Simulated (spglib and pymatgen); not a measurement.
Space group P2₁ (No. 4); a = 6.675 Å, b = 6.691 Å, c = 6.700 Å, α = 90.00°, β = 90.24°, γ = 90.00°

```
atom  site  symmetry       x       y       z
----  ----  --------  ------  ------  ------
Fe      2a         1  0.6789  0.3202  0.4307
Fe      2a         1  0.4365  0.0691  0.3288
Fe      2a         1  0.9237  0.4301  0.1942
Mo      2a         1  0.0469  0.1238  0.4548
Mo      2a         1  0.5520  0.3757  0.0467
Mo      2a         1  0.3796  0.2038  0.6977
Mo      2a         1  0.1277  0.7951  0.2048
Mo      2a         1  0.7917  0.0500  0.1300
Mo      2a         1  0.2987  0.4511  0.3766
Rh      2a         1  0.1840  0.1841  0.0667
N       2a         1  0.1255  0.3737  0.6266
N       2a         1  0.3760  0.6232  0.1235
```

**Question.** How many optical modes are there at Γ, of which symmetry, and which show in IR and Raman spectra?

**Answer.** Point group 2, 24 atoms in the primitive cell, 72 modes. Γ = 36A + 36B. Acoustic: A + 2B. IR active: 35A + 34B. Raman active: 35A + 34B. Silent: none. (Labels as in phonopy's character tables, standard setting.)

Structure: Materials Project mp-1224957, relaxed with DFT. Analysis: spglib and pymatgen, 0.01 Å.
